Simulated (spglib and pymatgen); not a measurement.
Sm5Ge3C structure problem

```
CELL_PARAMETERS angstrom
      8.73606     0.00000     0.00000
     -4.36803     7.56565     0.00000
      0.00000     0.00000     6.64862
ATOMIC_POSITIONS crystal
  Sm 0.66667 0.33333 0.00000
  Sm 0.33333 0.66667 0.00000
  Sm 0.33333 0.66667 0.50000
  Sm 0.66667 0.33333 0.50000
  Sm 0.77761 0.77761 0.75000
  Sm 0.22239 0.22239 0.25000
  Sm 0.00000 0.77761 0.25000
  Sm 0.00000 0.22239 0.75000
  Sm 0.22239 0.00000 0.75000
  Sm 0.77761 0.00000 0.25000
  Ge 0.40694 0.40694 0.75000
  Ge 0.59306 0.59306 0.25000
  Ge 0.00000 0.40694 0.25000
  Ge 0.00000 0.59306 0.75000
  Ge 0.59306 0.00000 0.75000
  Ge 0.40694 0.00000 0.25000
  C  0.00000 0.00000 0.00000
  C  0.00000 0.00000 0.50000
```

Question: What is the symmetry of this crystal? Give space group, standard cell and sites.

Answer: Hexagonal, point group 6/mmm, Pearson symbol hP18; the primitive cell holds 18 atoms. Sites, in one of the equivalent choices of origin:

Space group P6₃/mcm (No. 193); a = 8.736 Å, b = 8.736 Å, c = 6.649 Å, α = 90.00°, β = 90.00°, γ = 120.00°

```json
[
 {"atom": "Sm", "site": "4d", "symmetry": "3.2", "x": "0.3333", "y": "0.6667", "z": "0.0000"},
 {"atom": "Sm", "site": "6g", "symmetry": "m2m", "x": "0.2224", "y": "0.2224", "z": "0.2500"},
 {"atom": "Ge", "site": "6g", "symmetry": "m2m", "x": "0.5931", "y": "0.5931", "z": "0.2500"},
 {"atom": "C", "site": "2b", "symmetry": "-3.m", "x": "0.0000", "y": "0.0000", "z": "0.0000"}
]
```

Coordinates from mp-1188536 of the Materials Project (computed, not measured). By spglib and pymatgen, symprec 0.01 Å.
